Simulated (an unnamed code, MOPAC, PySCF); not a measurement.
Pair of molecules: AsH3 (SMILES [AsH3]) (first 4 atoms) with C3H8 (SMILES CCC); geometry from B3LYP-D3(BJ)/def2-TZVP, rigid monomers moved along the line of their centres of mass till As1···C6 is 5.23 Å.
(charge 0, multiplicity 1):
```xyz
15

As    -0.338    -0.141    -0.373
H      0.044     0.014    -1.842
H      0.729    -1.207    -0.149
H      0.609     0.975     0.051
C      0.773    -0.797     6.156
C      0.284    -0.238     4.822
C     -0.562     1.022     4.982
H      1.375    -1.697     6.017
H      1.385    -0.064     6.687
H     -0.068    -1.055     6.805
H     -0.300    -1.003     4.300
H      1.144    -0.021     4.183
H     -0.909     1.397     4.018
H     -1.442     0.827     5.600
H      0.010     1.818     5.466
```

Counterpoise-corrected where a basis set is named; no monomer relaxation. Rows marked so take none.

Cores are frozen in the correlated methods. Filled d and f shells under p-block atoms count as core. Rows in 6-31G* carry no dispersion term and start afresh at each structure (6-31G* with six Cartesian d functions); the Pople sets are all-electron and without relativity. MP2/6-31G* freezes PySCF's default core, which leaves 3d correlated. The state reached by AM1, PM3 isn't checked.

Programs: unnamed code (Gaussian orbitals); MOPAC for AM1, PM3 (differences of heats of formation); PySCF for 6-31G* rows, the dispersion terms.

Other levels give for the interaction energy: PBE/def2-TZVPPD -0.5; B3LYP/def2-TZVPPD 0.4; B3LYP-D3(BJ)/def2-TZVPPD -1.3; wB97M-V/def2-TZVPPD -1.3; CCSD(T)/aug-cc-pVDZ -1.3 kJ/mol.

Common cheap choices:

```json
[
 {"level": "AM1", "interaction energy (kJ/mol)": "0.0"},
 {"level": "PM3", "interaction energy (kJ/mol)": "1.4"},
 {"level": "HF/6-31G*", "interaction energy (kJ/mol)": "0.0"},
 {"level": "B3LYP/6-31G*", "interaction energy (kJ/mol)": "0.2"},
 {"level": "B3LYP/6-31G* (no counterpoise)", "interaction energy (kJ/mol)": "0.0"},
 {"level": "M06-2X/6-31G* (no counterpoise)", "interaction energy (kJ/mol)": "-1.1"},
 {"level": "MP2/6-31G*", "interaction energy (kJ/mol)": "-0.7"},
 {"level": "MP2/6-31G* (no counterpoise)", "interaction energy (kJ/mol)": "-1.1"}
]
```

The unnamed code is a quantum-chemistry and plane-wave program.
